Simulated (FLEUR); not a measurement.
# A short convergence ladder for LiF (I4mm, 2 atoms in the cell)

```
CELL_PARAMETERS angstrom
      0.00000     2.02104     2.02104
      2.02104     0.00000     2.02104
      2.02104     2.02104     0.00000
ATOMIC_POSITIONS crystal
  Li 0.01237 0.01237 0.98763
  F  0.50000 0.50000 0.50000
```

Base method: PBE, all-electron FLAPW (FLEUR), scalar-relativistic valence run with FLEUR.

Base settings: Kmax = 4.6 1/bohr; GmaxXC = 13.8 1/bohr; xcFunctional = pbe; jspins = 1; l_soc = F; mode = hist; fermiSmearingEnergy = 0.00183747 Htr; mesh (inpgen div1-3) = 5 5 5; inpgen gamma flag = false; Gmax = 13.8 1/bohr.

**The width of Fermi-Dirac smearing**

The mesh stays at the base's, so the ladder's end is converged at best in this setting alone.

Only quantities that move along the ladder and can be compared are tabulated.

```tsv
fermiSmearingEnergy	free energy less the last step's (meV/atom)
0.0367493 Htr	-6.45
0.0183747 Htr	0.00
0.00734986 Htr	0.00
0.00367493 Htr	0.00
0.00073499 Htr	0.00
```

Widest fermiSmearingEnergy that holds the free energy within 5 meV/atom of the last step, with all finer ones: 0.0183747 Htr; the step before is off by 6.4 meV/atom.

On the base run: the starting cell has typed, rounded lattice constants, without a prior relaxation at this level. Its lattice was rescaled by up to half a per cent. One atom was moved a little off its site on purpose. Values depend on the basis (sphere radii, cutoffs, local orbitals), which need not be converged.
